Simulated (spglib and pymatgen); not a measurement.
# LiFePO$_{4}$ structure problem

Space group Cmcm (No. 63); a = 5.6159 Å, b = 8.3813 Å, c = 6.2391 Å, α = 90.00°, β = 90.00°, γ = 90.00°

```csv
atom,site,symmetry,x,y,z
Li,4c,m2m,0.0000,0.1635,0.2500
Fe,4b,2/m..,0.0000,0.5000,0.0000
P,4c,m2m,0.0000,0.1506,0.7500
O,8f,m..,0.0000,0.7457,0.0462
O,8g,..m,0.2773,0.4635,0.2500
```

List the strongest reflections for Cu Kα radiation (λ = 1.54184 Å).

Simulated powder pattern, Cu Kα, λ = 1.54184 Å (kinematic, ideal powder, no thermal factors, no anomalous dispersion; the 30 strongest lines at most, above 1 %, up to 2θ = 90°):

```csv
2θ (°),d (Å),I/Imax (%),hkl
19.02,4.665,33,(110)
21.20,4.191,22,(020)
23.81,3.736,40,(111)
25.61,3.479,25,(021)
31.87,2.808,40,(200)
34.59,2.593,100,(112)
35.90,2.501,45,(130)
43.18,2.095,12,(040)
43.36,2.087,22,(202)
46.54,1.951,4.1,(132)
48.74,1.868,25,(222)
48.89,1.863,3.5,(023)
49.92,1.827,6.5,(310)
52.62,1.739,16,(042)
54.65,1.679,3.2,(240)
56.77,1.622,3.5,(241)
57.36,1.606,4.8,(150)
57.64,1.599,3.1,(133)
58.55,1.576,12,(312)
59.24,1.560,12,(004)
59.44,1.555,13,(330)
62.85,1.479,33,(242)
63.66,1.462,3.7,(024)
65.35,1.428,8.2,(152)
66.61,1.404,8.9,(400)
68.86,1.364,5.1,(204)
71.25,1.324,11,(134)
88.86,1.101,8.1,(334)
89.37,1.096,5.9,(172)
89.76,1.092,6.9,(442)
```

The structure is the DFT-relaxed one (GGA, GGA+U or r2SCAN) of Materials Project entry mp-18951. By spglib and pymatgen, symprec 0.01 Å.
